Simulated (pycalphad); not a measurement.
Effect of Zn content in Al-Zn-Sn

CALPHAD calculation (pycalphad, COST 507 light-alloy database (1999)), 1 atm. The database dates from 1999; later assessments differ in places, in temperatures and in the compounds included. Phase fractions are per mole of atoms.

Problem. One of these alloys has its liquidus at 886 K, its solidus at 479 K, and holds fcc 0.91, bct (Sn) 0.07, hcp (Zn) 0.02 at 380 K. Which?
A. Al-3.48Zn-7.2Sn (at.%)
B. Al-1.3Zn-7.2Sn (at.%)
C. Al-0.87Zn-7.2Sn (at.%)
D. Al-0.43Zn-7.2Sn (at.%)

Solution. A, Al-3.48Zn-7.2Sn (at.%). The others: Al-0.43Zn-7.2Sn (at.%), liquidus 896, solidus 499; Al-0.87Zn-7.2Sn (at.%), liquidus 895, solidus 496; Al-1.3Zn-7.2Sn (at.%), liquidus 893, solidus 493
